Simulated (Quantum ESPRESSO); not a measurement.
Field gradients of Cs2RbSbBr6 from the PAW reconstruction of the field gradient on a scalar-relativistic PBE ground state (a modified build of Quantum ESPRESSO, JTH datasets). The input of pw.x:

```
&CONTROL
  calculation = 'scf'
  prefix = 'x'
  pseudo_dir = './pseudo'
  outdir = './out'
  tprnfor = .true.
/
&SYSTEM
  ibrav = 0
  nat = 10
  ntyp = 4
  ecutwfc = 40
  ecutrho = 160
  occupations = 'fixed'
  nbnd = 46
/
&ELECTRONS
  conv_thr = 1e-11
/
ATOMIC_SPECIES
Cs 132.905 Cs.GGA_PBE-JTH.UPF
Rb 85.468 Rb.GGA_PBE-JTH.UPF
Sb 121.760 Sb.GGA_PBE-JTH.UPF
Br 79.904 Br.GGA_PBE-JTH.UPF
CELL_PARAMETERS angstrom
    0.000000000000     6.100960000000     6.100960000000
    6.100960000000     0.000000000000     6.100960000000
    6.100960000000     6.100960000000     0.000000000000
ATOMIC_POSITIONS crystal
Cs     0.750000000000     0.750000000000     0.750000000000
Cs     0.250000000000     0.250000000000     0.250000000000
Rb     0.500000000000     0.500000000000     0.500000000000
Sb     0.000000000000     0.000000000000     0.000000000000
Br     0.769060000000     0.230940000000     0.230940000000
Br     0.230940000000     0.769060000000     0.769060000000
Br     0.230940000000     0.769060000000     0.230940000000
Br     0.769060000000     0.230940000000     0.769060000000
Br     0.230940000000     0.230940000000     0.769060000000
Br     0.769060000000     0.769060000000     0.230940000000
K_POINTS automatic
3 3 3 0 0 0
```
The geometry is a computed Materials Project entry, not a measured one. It is Cs2RbSbBr6 in Fm-3m; whether this form has been observed was not checked. Stability against distortions was not tested.

Vzz is the sum of three terms, each taken along its main axis: the smooth valence density, the ions (nucleus and frozen core) with the augmentation charges of all other spheres, and the all-electron minus smooth density in the atom's own sphere. The split hangs on the datasets.  Cores are frozen. Against all-electron runs on small test molecules, this scheme's |Vzz| missed by −5 % on Br.

| site | smooth valence density | ions and other spheres | own sphere | Vzz (a.u.) |
|---|---|---|---|---|
| Br (atoms 5, 6, 7, 8, 9, 10) | -0.096 | 0.156 | (withheld) | (withheld) |

Task: Some entries are withheld; supply them.

Result: 
- Br (atoms 5, 6, 7, 8, 9, 10), own sphere: 2.224
- Br (atoms 5, 6, 7, 8, 9, 10), Vzz (a.u.): 2.284
